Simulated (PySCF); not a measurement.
Gas-phase reaction: 2 SnCl3 + 2 SnO2 ⇌ 2 Sn2O2 + 3 Cl2

Computed with PySCF and rigid-rotor harmonic-oscillator thermochemistry at 1 bar. † marks an energy on the PBE0/def2-TZVP geometry and frequencies; other levels use their own. MP2 and CCSD(T) freeze the core. Open shells (unrestricted): SnCl3 (multiplicity 2); the rest are closed-shell singlets. Sn: scalar-relativistic def2 core potential, no spin-orbit coupling. SnCl3, SnO2, Sn2O2: computed as isolated molecules; such fragments, hydroxides, amides, oligomers or adducts are transient or little studied in the gas. MP2 isn't extrapolated to the basis-set limit; its ΔH°(298 K) is 59.1 kJ in def2-SVP and -0.6 kJ in def2-TZVPP. CCSD(T) isn't extrapolated to the basis-set limit. The harmonic model lacks anharmonicity and excited electronic states, which grow with temperature; levels with a mode under 35 cm⁻¹ are left out. Soft modes under 120 cm⁻¹ make the harmonic entropy rough for SnCl3. Warning, large T1 diagnostic: SnO2 (CCSD(T)/def2-SVP†).

ΔH° and ΔS° at 298 K: CCSD(T)/def2-SVP† -15 kJ, 82 J/K; HF/def2-TZVP† -55 kJ, 82 J/K; MP2/def2-TZVPP† -1 kJ, 82 J/K; PBE/def2-SVP 27 kJ, 82 J/K.

Q: With the heat capacities included, give log10 K (1 bar) at 500, 800, 1200, 1600, 2500 K from CCSD(T)/def2-SVP†, HF/def2-TZVP†, MP2/def2-TZVPP†, PBE/def2-SVP.

A: 
```json
[
 {"T (K)": "500", "CCSD(T)/def2-SVP†": "5.8", "HF/def2-TZVP†": "9.9", "MP2/def2-TZVPP†": "4.2", "PBE/def2-SVP": "1.4"},
 {"T (K)": "800", "CCSD(T)/def2-SVP†": "5.0", "HF/def2-TZVP†": "7.6", "MP2/def2-TZVPP†": "4.0", "PBE/def2-SVP": "2.3"},
 {"T (K)": "1200", "CCSD(T)/def2-SVP†": "4.5", "HF/def2-TZVP†": "6.2", "MP2/def2-TZVPP†": "3.8", "PBE/def2-SVP": "2.7"},
 {"T (K)": "1600", "CCSD(T)/def2-SVP†": "4.1", "HF/def2-TZVP†": "5.4", "MP2/def2-TZVPP†": "3.7", "PBE/def2-SVP": "2.8"},
 {"T (K)": "2500", "CCSD(T)/def2-SVP†": "3.7", "HF/def2-TZVP†": "4.5", "MP2/def2-TZVPP†": "3.4", "PBE/def2-SVP": "2.9"}
]
```
